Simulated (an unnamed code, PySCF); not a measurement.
Constitutional and geometric isomers with formula H5BSi2. Isolated molecules, 0 K electronic values unless said otherwise. One relaxed conformer stands for each flexible species; it need not be the lowest. Strings in code marks are SMILES.

Quantity: electronic energy of isomers of H5BSi2 relative to `B1[SiH2][SiH2]1`, in kcal/mol. The DFT solution of `[SiH2]=B[SiH3]` is unstable or spin-contaminated; the geometry comes from it.

Level 1: CAM-B3LYP/cc-pVTZ // PBE0-D3(BJ)/def2-TZVP (unnamed code)
Level 2: HSE06/cc-pVTZ // PBE0-D3(BJ)/def2-TZVP (unnamed code)
Level 3: LC-ωPBE/cc-pVTZ // PBE0-D3(BJ)/def2-TZVP (unnamed code)
Level 4: PBE-D3(BJ)/def2-TZVP // PBE0-D3(BJ)/def2-TZVP (PySCF)

```csv
species,level 1,level 2,level 3,level 4
`B[SiH]=[SiH2]`,1.95,3.41,5.60,3.62
`[SiH2]=B[SiH3]`,21.9,26.5,25.0,27.0
`[H]/B=[SiH]\[SiH3]`,18.7,21.4,21.4,21.7
```
